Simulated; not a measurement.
# What Ag2Br (built on the sites of a database entry of Ag2F) distorts into, part 2 of 2

Aim: this structure of Ag2Br (built on the sites of a database entry of Ag2F) is to be tested for unstable modes, and one is followed downhill.

DFT RPBE, scalar-relativistic, plane waves, PAW.

So far. Step 4 (The mode frozen in, largest atomic shift 0.45 Å): The run ends at a pressure of 0.96 GPa, with forces up to 0.24 eV/Å. Step 5 (Energy along the mode, all amplitudes (two of the runs …): The lowest of the steps tried is at 0.45 Å, 3.81 meV/atom below the parent; the bottom of the well need not coincide with a step.

The structure was built from a prototype and need not be the compound's stable phase.

### 6. Relaxation from the frozen mode

Starting from the lowest point found, all atoms and the cell are let go, so that strain and other modes of the same symmetry can join in.

input.yaml

```yaml
crystal:
  lattice:
    - [-3.6689637021, 3.3549e-06, 0.0]
    - [0.0, 0.0, -6.1603525706]
    - [-1.8344905674, -9.5322456372, 0.0]
  atoms:
    - { symbol: Ag, position: [0.226355987, 0.649068323, 0.547288026] }
    - { symbol: Ag, position: [0.8925122531, 0.6684157809, 0.2149754939] }
    - { symbol: Ag, position: [0.5477985766, 0.6659675003, 0.9044028469] }
    - { symbol: Ag, position: [0.774154422, 0.3315842072, 0.4516911559] }
    - { symbol: Ag, position: [0.4403106716, 0.3509316753, 0.1193786568] }
    - { symbol: Ag, position: [0.1188681083, 0.3340318116, 0.7622637835] }
    - { symbol: Br, position: [0.3333333319, -5.16e-08, 0.3333333362] }
    - { symbol: Br, position: [0.0019951772, 0.0727863444, -0.0039903544] }
    - { symbol: Br, position: [0.6646714909, -0.0727862928, 0.6706570183] }
kpoints:
  mp_grid: { grid: [8, 6, 8] }
hamiltonian:
  xc: rpbe
scf:
  occupations: { method: methfessel_paxton, width: 0.15 }
output:
  forces: true
  stress: true
  eigenvalues: true
relax:
  adjacent_minimum: "off"
  f_tol: 0.002
  max_steps: 120
  cell: { stress_tol: 0.03 }
```

Started as:

```bash
$ dft run input.yaml --threads 8 --pin off --max-ram 14336MiB --backend cpu --events-out ev --progress --plain --runs-dir out
```

Numbers of over 12 decimals in the logs are rounded to 6 here.

What it wrote:

```text
[...]
Crystal: 9 atoms, lattice volume = 215.449 Å³
Basis set: ecut = 420 eV, 4177 PW (Γ), exchange–correlation on 50×90×144 points (8 copies of the dense FFT grid, shifted against one another)
Bands: 81, of which v1, the nominal top of the filled ones, is band 68 counted from 1 (67 counted from 0)
Symmetry: 4 space group operations
[...]
k-points: 114 of 384
[...]
SCF iter   1: F=—  HF=-53959.776251 eV  |F-HF|=—  |Δ(HF+E_count)|=         —  Δρ=4.50e-3  dr2=5.34e-2  ethr=1.77e-3  ⟨swp⟩=5.9  Hψ=32174  notcnv=0  defer=110
[...]
SCF iter   7: F=-53959.767904 eV  HF=-53959.767904 eV  |F-HF|=1.11e-8  |Δ(HF+E_count)|=   3.27e-7  S|Δr|=    0.00e0  Δρ=5.75e-6  dr2=9.30e-8  ethr=7.41e-11  ⟨swp⟩=11.2  Hψ=47008  notcnv=0
SCF 1 converged in 7 iterations: F = -53959.767904 eV  dr2 = 9.30e-8
[...]
relax step   1: F+E_penalty+E_count = -53959.76790375 eV  Δ(F+E_penalty+E_count) = +0.000e0 eV  max|allowed force component| = 2.030e-1 eV/Å  Δτ_max = 0.0000 Å  P = +0.959 GPa  Ω = 215.449 Å³  (7 SCF iters, dr2 threshold 1.00e-7 eV, accepted)
Crystal: 9 atoms, lattice volume = 219.837 Å³
Basis set: ecut = 420 eV, 4269 PW (Γ), exchange–correlation on 50×90×144 points (8 copies of the dense FFT grid, shifted against one another)
[...]
iter 1 solved again at ethr=6.73e-5 eV; its pass at ethr=3.10e-3 eV (dr2=9.09e-2 eV) is discarded
[...]
SCF iter   6: F=-53959.833529 eV  HF=-53959.833529 eV  |F-HF|=3.61e-7  |Δ(HF+E_count)|=   1.31e-6  S|Δr|=    0.00e0  Δρ=1.69e-5  dr2=5.35e-7  ethr=6.67e-10  ⟨swp⟩=8.5  Hψ=45422  notcnv=0
SCF 2 converged in 6 iterations: F = -53959.833529 eV  dr2 = 5.35e-7
relax step   2: F+E_penalty+E_count = -53959.83352914 eV  Δ(F+E_penalty+E_count) = -6.563e-2 eV  max|allowed force component| = 1.665e-1 eV/Å  Δτ_max = 0.0792 Å  P = -0.050 GPa  Ω = 219.837 Å³  energy of the carried Pulay correction = -1.220e-3 eV  (6 SCF iters, dr2 threshold 9.00e-7 eV, accepted)
Crystal: 9 atoms, lattice volume = 222.813 Å³
Basis set: ecut = 420 eV, 4353 PW (Γ), exchange–correlation on 50×90×144 points (8 copies of the dense FFT grid, shifted against one another)
[...]
SCF iter   7: F=-53959.906004 eV  HF=-53959.906005 eV  |F-HF|=1.20e-7  |Δ(HF+E_count)|=   1.14e-6  S|Δr|=    0.00e0  Δρ=9.87e-6  dr2=2.70e-7  ethr=6.67e-10  ⟨swp⟩=6.3  Hψ=38530  notcnv=0
SCF 3 converged in 7 iterations: F = -53959.906004 eV  dr2 = 2.70e-7
relax step   3: F+E_penalty+E_count = -53959.90600442 eV  Δ(F+E_penalty+E_count) = -7.248e-2 eV  max|allowed force component| = 2.947e-1 eV/Å  Δτ_max = 0.1129 Å  P = -0.454 GPa  Ω = 222.813 Å³  energy of the carried Pulay correction = -2.025e-3 eV  (7 SCF iters, dr2 threshold 9.00e-7 eV, accepted)
[... from here on, the SCF cycles and remarks between the steps are left out ...]
relax step   4: F+E_penalty+E_count = -53960.07310820 eV  Δ(F+E_penalty+E_count) = -1.671e-1 eV  max|allowed force component| = 3.666e-1 eV/Å  Δτ_max = 0.1948 Å  P = -0.572 GPa  Ω = 226.055 Å³  energy of the carried Pulay correction = -2.881e-3 eV  (8 SCF iters, dr2 threshold 9.00e-7 eV, accepted)
relax step   5: F+E_penalty+E_count = -53960.20513004 eV  Δ(F+E_penalty+E_count) = -1.320e-1 eV  max|allowed force component| = 3.414e-1 eV/Å  Δτ_max = 0.1970 Å  P = -0.546 GPa  Ω = 229.401 Å³  energy of the carried Pulay correction = -3.744e-3 eV  (8 SCF iters, dr2 threshold 9.00e-7 eV, accepted)
relax step   6: F+E_penalty+E_count = -53960.28686094 eV  Δ(F+E_penalty+E_count) = -8.173e-2 eV  max|allowed force component| = 3.459e-1 eV/Å  Δτ_max = 0.1922 Å  P = -0.589 GPa  Ω = 232.072 Å³  energy of the carried Pulay correction = -4.417e-3 eV  (7 SCF iters, dr2 threshold 9.00e-7 eV, accepted)
relax step   7: F+E_penalty+E_count = -53960.45800601 eV  Δ(F+E_penalty+E_count) = -1.711e-1 eV  max|allowed force component| = 1.784e-1 eV/Å  Δτ_max = 0.2000 Å  P = +0.121 GPa  Ω = 226.869 Å³  energy of the carried Pulay correction = -3.093e-3 eV  (7 SCF iters, dr2 threshold 9.00e-7 eV, accepted)
relax step   8: F+E_penalty+E_count = -53960.54013989 eV  Δ(F+E_penalty+E_count) = -8.213e-2 eV  max|allowed force component| = 9.589e-2 eV/Å  Δτ_max = 0.2000 Å  P = +0.021 GPa  Ω = 227.467 Å³  energy of the carried Pulay correction = -3.247e-3 eV  (7 SCF iters, dr2 threshold 9.00e-7 eV, accepted)
relax step   9: F+E_penalty+E_count = -53960.58378100 eV  Δ(F+E_penalty+E_count) = -4.364e-2 eV  max|allowed force component| = 6.650e-2 eV/Å  Δτ_max = 0.2000 Å  P = +0.008 GPa  Ω = 227.478 Å³  energy of the carried Pulay correction = -3.250e-3 eV  (7 SCF iters, dr2 threshold 5.75e-7 eV, accepted)
relax step  10: F+E_penalty+E_count = -53960.60418632 eV  Δ(F+E_penalty+E_count) = -2.041e-2 eV  max|allowed force component| = 3.371e-2 eV/Å  Δτ_max = 0.1341 Å  P = +0.320 GPa  Ω = 224.799 Å³  energy of the carried Pulay correction = -2.552e-3 eV  (7 SCF iters, dr2 threshold 3.92e-7 eV, accepted)
relax step  11: F+E_penalty+E_count = -53960.60715889 eV  Δ(F+E_penalty+E_count) = -2.973e-3 eV  max|allowed force component| = 1.930e-2 eV/Å  Δτ_max = 0.0120 Å  P = -0.032 GPa  Ω = 227.087 Å³  energy of the carried Pulay correction = -3.149e-3 eV  (6 SCF iters, dr2 threshold 5.98e-7 eV, accepted)
relax step  12: F+E_penalty+E_count = -53960.60872315 eV  Δ(F+E_penalty+E_count) = -1.564e-3 eV  max|allowed force component| = 8.219e-3 eV/Å  Δτ_max = 0.0221 Å  P = +0.064 GPa  Ω = 227.005 Å³  energy of the carried Pulay correction = -3.128e-3 eV  (6 SCF iters, dr2 threshold 1.00e-7 eV, accepted)
relax step  13: F+E_penalty+E_count = -53960.60893076 eV  Δ(F+E_penalty+E_count) = -2.076e-4 eV  max|allowed force component| = 2.892e-3 eV/Å  Δτ_max = 0.0054 Å  P = -0.016 GPa  Ω = 227.359 Å³  energy of the carried Pulay correction = -3.220e-3 eV  (6 SCF iters, dr2 threshold 4.75e-8 eV, accepted)
relax step  14: F+E_penalty+E_count = -53960.60897826 eV  Δ(F+E_penalty+E_count) = -4.749e-5 eV  max|allowed force component| = 3.765e-4 eV/Å  Δτ_max = 0.0015 Å  P = -0.000 GPa  Ω = 227.230 Å³  energy of the carried Pulay correction = -3.186e-3 eV  (6 SCF iters, dr2 threshold 5.23e-10 eV, accepted)
relax step  15: F+E_penalty+E_count = -53960.61420260 eV  Δ(F+E_penalty+E_count) = -5.224e-3 eV  max|allowed force component| = 3.888e-4 eV/Å  Δτ_max = 0.0000 Å  P = +0.051 GPa  Ω = 227.230 Å³  stress off target by 1.49e-1 GPa  SCF on the basis re-selected at this cell (its energy is not comparable with the rows above)  (8 SCF iters)
relax step  16: F+E_penalty+E_count = -53960.61464641 eV  Δ(F+E_penalty+E_count) = -4.438e-4 eV  max|allowed force component| = 2.067e-3 eV/Å  Δτ_max = 0.0054 Å  P = +0.007 GPa  Ω = 227.426 Å³  energy of the carried Pulay correction = -4.625e-5 eV  (6 SCF iters, dr2 threshold 5.54e-8 eV, accepted)
relax step  17: F+E_penalty+E_count = -53960.61468630 eV  Δ(F+E_penalty+E_count) = -3.989e-5 eV  max|allowed force component| = 3.500e-4 eV/Å  Δτ_max = 0.0033 Å  P = +0.003 GPa  Ω = 227.405 Å³  energy of the carried Pulay correction = -3.941e-5 eV  (7 SCF iters, dr2 threshold 2.67e-10 eV, accepted)
[...]
SCF iter   5: F=-53960.614726 eV  HF=-53960.614726 eV  |F-HF|=1.46e-11  |Δ(HF+E_count)|=  4.37e-11  S|Δr|=    0.00e0  Δρ=9.30e-8  dr2=2.46e-11  ethr=1.00e-12  ⟨swp⟩=7.4  Hψ=39647  notcnv=0
SCF 18 converged in 5 iterations: F = -53960.614726 eV  dr2 = 2.46e-11
relax step  18: F+E_penalty+E_count = -53960.61472599 eV  Δ(F+E_penalty+E_count) = -3.969e-5 eV  max|allowed force component| = 3.524e-4 eV/Å  Δτ_max = 0.0000 Å  P = +0.003 GPa  Ω = 227.405 Å³  stress off target by 5.45e-3 GPa  SCF on the basis re-selected at this cell (its energy is not comparable with the rows above)  (5 SCF iters)
[...]
SCF converged after 5 iterations
[...]
Free energy (F): -53960.614726 eV
[...]
Internal energy: -53960.617424 eV  (E = F + TS)
E sigma→0 (E₀):  -53960.615401 eV
Entropy (-TS):   0.002698 eV (0.300 meV/atom)
Fermi energy:    8.571949 eV
[...]
--- Forces (eV/Å), atoms counted from 1 ---
  atom   1  Ag     0.00000000     0.00035242     0.00016465
  atom   2  Ag    -0.00000000    -0.00027315    -0.00011865
  atom   3  Ag     0.00000000     0.00015052     0.00011418
  atom   4  Ag     0.00000000     0.00027315     0.00011865
  atom   5  Ag    -0.00000000    -0.00035242    -0.00016465
  atom   6  Ag    -0.00000000    -0.00015052    -0.00011418
  atom   7  Br     0.00000000     0.00000000     0.00000000
  atom   8  Br    -0.00000000    -0.00016462     0.00015119
  atom   9  Br     0.00000000     0.00016462    -0.00015119
  max |Σ_I F_I| component: 2.71e-20 eV/Å
--- Stress (GPa, compression-positive) ---
        0.001254       0.000000       0.000000
        0.000000       0.004890       0.001265
        0.000000       0.001265       0.002625
  P = ⅓ Tr σ = 0.0029 GPa (0.029 kbar)
--- Band table (eV; the first three rows and the last of 114) ---
  k-point 0: bands = [... 64 lower, 7.1336, 7.4877, 7.6971, 7.7958, 8.8775, 11.0422, 11.7915, 12.7766, ... 9 higher]
  k-point 1: bands = [... 64 lower, 7.1207, 7.4996, 7.6865, 7.6924, 8.9580, 11.0942, 11.8162, 12.4415, ... 9 higher]
  k-point 2: bands = [... 64 lower, 7.0913, 7.4874, 7.5284, 7.6792, 9.0889, 11.2567, 11.8854, 12.1386, ... 9 higher]
  k-point 113: bands = [... 64 lower, 6.7033, 6.7963, 8.9144, 9.4406, 9.4911, 10.7771, 11.8261, 11.9417, ... 9 higher]
--- Relaxed structure (16 steps of the walk, 16 accepted, 2 SCFs on fresh bases) ---
  F+E_penalty+E_count = -53960.61472599 eV   max|allowed force component| = 3.524e-4 eV/Å   (the final SCF, on the basis selected at the relaxed cell)
  cell:  # Å, volume = 227.4046 Å³
    - [-3.635632, 3.3244337272376257e-6, 0]
    - [-4.735995938763741e-7, -0.517933, -6.531046]
    - [-1.817825, -9.640710, -0.801426]
  atoms:
    - { symbol: Ag, position: [0.235403, 0.600040, 0.529194] }
    - { symbol: Ag, position: [0.882532, 0.689483, 0.234936] }
    - { symbol: Ag, position: [0.499065, 0.820393, 1.001870] }
    - { symbol: Ag, position: [0.784135, 0.310517, 0.431731] }
    - { symbol: Ag, position: [0.431264, 0.399960, 0.137473] }
    - { symbol: Ag, position: [0.167602, 0.179607, 0.664797] }
    - { symbol: Br, position: [0.333333, 4.163336342344337e-17, 0.333333] }
    - { symbol: Br, position: [0.021308, 0.182631, -0.042616] }
    - { symbol: Br, position: [0.645359, -0.182631, 0.709282] }
```

It took 4 min on 8 threads of Arm Neoverse V2, shared host; peak memory 1.9 GiB; 31 min of CPU time.

Relaxation path:

```
step  energy less that of the first step (eV)  largest force component (eV/Å)  pressure (GPa)  volume (Å³)
   1                                   0.0000                          0.2030            0.96       215.45
   2                                  -0.0656                          0.1665           -0.05       219.84
   3                                  -0.1381                          0.2947           -0.45       222.81
   4                                  -0.3052                          0.3666           -0.57       226.05
   5                                  -0.4372                          0.3414           -0.55       229.40
   6                                  -0.5190                          0.3459           -0.59       232.07
   7                                  -0.6901                          0.1784            0.12       226.87
   8                                  -0.7722                          0.0959            0.02       227.47
   9                                  -0.8159                          0.0665            0.01       227.48
  10                                  -0.8363                          0.0337            0.32       224.80
  11                                  -0.8393                          0.0193           -0.03       227.09
  12                                  -0.8408                          0.0082            0.06       227.00
  13                                  -0.8410                          0.0029           -0.02       227.36
  14                                  -0.8411                          0.0004            0.00       227.23
 15*                                  -0.8463                          0.0004            0.05       227.23
  16                                  -0.8467                          0.0021            0.01       227.43
  17                                  -0.8468                          0.0003            0.00       227.40
 18*                                  -0.8468                          0.0004            0.00       227.40
```

Relaxation steps marked * repeat the geometry before them on a plane-wave basis chosen anew for their cell, so energy and pressure can jump there.

The run keeps the 4 symmetry operations that it works with, so distortions that break them were not tested.

```
     cell as run  before  after   change
           a (Å)   3.669  3.636   -0.9 %
           b (Å)   6.160  6.552   +6.4 %
           c (Å)   9.707  9.843   +1.4 %
           α (°)   90.00  80.87  -10.1 %
           β (°)   79.11  79.36   +0.3 %
volume (Å³/atom)   23.94  25.27   +5.5 %
```

The atoms that moved most (Å, as changes of fractional coordinates times the final cell):

```
atom     dx      dy      dz  length
 Ag3  0.000  -1.020  -1.087   1.490
 Ag6  0.000   1.020   1.087   1.490
 Br9  0.000  -0.315   0.686   0.755
 Br8  0.000   0.315  -0.686   0.755
 Ag1  0.000   0.200   0.335   0.390
 Ag5  0.000  -0.200  -0.335   0.390
 Ag2  0.000  -0.203  -0.154   0.255
 Ag4  0.000   0.203   0.154   0.255
```

The relaxed structure:

```
Ag Br
1.0
    -3.63563    0.00000    0.00000
     0.00000   -0.51793   -6.53105
    -1.81782   -9.64071   -0.80143
Ag Br
6 3
Direct
  0.23540 0.60004 0.52919
  0.88253 0.68948 0.23494
  0.49907 0.82039 0.00187
  0.78413 0.31052 0.43173
  0.43126 0.39996 0.13747
  0.16760 0.17961 0.66480
  0.33333 0.00000 0.33333
  0.02131 0.18263 0.95738
  0.64536 0.81737 0.70928
```

This step gave:

```
pressure        : 0.002923 GPa
volume per atom : 25.27 Å³
```

The distorted start has space group C2/m; the relaxation ends in C2/m.

### 7. The phases reached

The phases reached along the modes that were followed are set side by side.

Energies are those of the first relaxation, on the mesh of the frozen mode; space group, volume and gap are those of the last relaxation. Phases, by row:

```
                 mode frozen in  space group  energy from parent (meV/atom)  volume (Å³/atom)  gap on mesh (eV)  lowest zone-centre optical mode (cm⁻¹)  largest shift (Å)
                         parent        P-3m1                              0             23.94                 0                                       –                  –
q = (0.333, 0.333, 0), 41i cm⁻¹          P-3                         -16.83              23.6                 0                                       –              0.523
    q = (0, 0.333, 0), 26i cm⁻¹         C2/m                         -97.87             25.27                 0                                       –              1.628
```

### 8. What came out

| Quantity | Value |
| --- | --- |
| unstable mode of the parent | q = (0, 0.333, 0), 26i cm⁻¹ |
| depth at the lowest point sampled | 3.81 meV/atom |
| largest atomic shift at that point | 0.45 Å |
| space group reached (within 0.01 Å) | C2/m |
| energy gained over the parent (first relaxation, on the mesh of the frozen mode) | 97.9 meV/atom |
| volume per atom, phase reached | 25.3 Å³ |

In words: Along this mode the structure falls into C2/m, 97.9 meV/atom below the parent. At the parent's cell the well is 3.81 meV/atom deep on the steps tried, with its lowest point at a shift of 0.45 Å. Relaxing atoms and cell changes the gain by +94.06 meV/atom against the lowest step (energies at zero smearing). Most of the total comes from this relaxation. The modes of the phase reached were not computed on this path. Of the 2 patterns followed to their end from this parent, this one reaches the lowest energy. Each path keeps the symmetry of its pattern, so a lower phase may lie along a pattern not tried. The q mesh is too sparse to interpolate, so only the solved wavevectors are given. With no gap, or one that is small against the smearing, the frequencies hang on the k mesh and the smearing, most of all near Kohn anomalies. The phonon runs are without spin polarisation, although the cell has an odd electron count. A phonon run warned that its eigensolver left some bands unconverged in a pass. The starting cell was built on a prototype and not taken from a measurement, so the phase need not exist.

[Logs are printed without paths, hosts, clocks, repeated set-up lines and the standing remarks that a program may print on its own settings, such as how far it seeks lower states.]

[Hosts, paths, dates, database ids (printed as entryN), source tags and the programs' standing remarks are cut or masked in the printed files.]
